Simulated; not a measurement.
A self-consistent single point of YAgS2 (P1, 4 atoms in the cell) with the unnamed code.

Computed with HSE06, default PAW files made with PBE (plane waves; the unnamed code).

```yaml
crystal:
  lattice:
    - [1.98446, 1.14573, 6.93945]
    - [-1.98446, 1.14573, 6.93945]
    - [0.00000, -2.29146, 6.93945]
  atoms:
    - { symbol: Y, position: [0.99662, 0.00043, 0.00168] }
    - { symbol: Ag, position: [0.15120, 0.14113, 0.15645] }
    - { symbol: S, position: [0.27057, 0.26436, 0.25604] }
    - { symbol: S, position: [0.74062, 0.75309, 0.74484] }
```

Reference input (self-consistent single point, DFT, HSE06, plane waves, default PAW files made with PBE): basis.ecutwfc = 420 eV; kpoints.mp_grid.grid = 4 4 4; hamiltonian.xc = hse06; hamiltonian.pseudopotentials = {kind: paw} (the program's default PAW files); scf.occupations.method = fixed. This run's input differs from it in these lines:

Input for the unnamed code:
```diff
@@ -12,3 +12,3 @@
 basis:
-  ecutwfc: 420.0
+  ecutwfc: 250.0
 kpoints:
```

Log, with long lists cut:

```
   [... inner SCF lines left out ...]
SCF 1 stopped early in 5 iterations: F = -13247.118649 eV  dr2 = 7.88e-5
Functional: x = pbe(κ = 0.804, μ = 0.2195149727645171) + 0.25 (exact − pbe) at short range (hse, ω = 0.20786987370883472 Å⁻¹), c = pbe(β = 0.06672455060314922); HSE06 as pw.x's `hse` composes it (authors' and Libxc's form: `xc: wpbeh`)
Exchange kernel: α = 0.2500, screened, ω = 0.2079 Å⁻¹, Wigner–Seitz truncation, v(0) = 1035.2583 eV·Å³, q-mesh 4×4×4, nearest image of the exchange supercell L = 15.88 Å, pair-density grid 18×18×30, without the augmentation charges, whose exchange [...]
SCF 2 stopped early in 7 iterations: F = -13254.475895 eV  dr2 = 5.40e-6
hybrid outer 1: dexx = +1.645e-2 eV, tail = 3.55e-5 eV
Exchange kernel: α = 0.2500, screened, ω = 0.2079 Å⁻¹, Wigner–Seitz truncation, v(0) = 1035.2583 eV·Å³, q-mesh 4×4×4, nearest image of the exchange supercell L = 15.88 Å, pair-density grid 18×18×30, without the augmentation charges, whose exchange [...]
SCF 3 converged in 5 iterations: F = -13254.475911 eV  dr2 = 8.74e-10
hybrid outer 2: dexx = +5.539e-7 eV, tail = 1.41e-8 eV, Δε = 4.43e-3 eV (about 9.75e-5 eV left of the loop's levels), ΔF = 2.50e-3 eV/Å (tail 4.56e-4)
hybrid SCF converged: 2 outer / 12 inner (+5 warm-up), last move |dexx| = 5.54e-7 eV, tail = 1.41e-8 eV
Stability not checked (fock_operator)
Free energy (F): -13254.475911 eV
Frozen-core exchange: fock
Internal energy: -13254.475911 eV  (E = F + TS)
E sigma→0 (E₀):  -13254.475911 eV
Fermi energy:    7.083491 eV
--- Forces (eV/Å), atoms counted from 1 ---
  atom   1  Y      0.04603350     0.11740762    -0.05770100
  atom   2  Ag    -0.02064743    -0.00756249    -0.39611437
  atom   3  S     -0.11564054    -0.10555931     0.88871702
  atom   4  S      0.09024992    -0.00429442    -0.43483190
--- Stress (GPa, compression-positive) ---
       -0.214430       0.213066       0.353244
        0.213066      -0.599837       0.349690
        0.353244       0.349690       1.071683
  P = ⅓ Tr σ = 0.0858 GPa (0.858 kbar)
  The stress holds the Pulay correction. Without it, at fixed plane waves, as pw.x and ABINIT print it: P = -17.8888 GPa
```

The run converged, with 17 iterations in all over 3 SCF loops. Against the reference run the free energy rises by 362 meV/atom, the pressure goes from -0.03 to 0.09 GPa, the largest force goes from 0.853 to 0.902 eV/Å and the gap on the mesh goes from 2.519 to 2.551 eV.

The starting cell comes from a database of computed structures (which also holds hypothetical and non-ambient phases and stackings), without a prior relaxation at this level. Its atoms were displaced at random from the sites of space group no. 160. The unnamed code's pressure includes its estimate of the finite-basis (Pulay) stress. Without the estimate this run gives -17.89 GPa. The cutoff lies below the one recommended for these files.

Cost on one core of a shared machine: roughly 70 s.
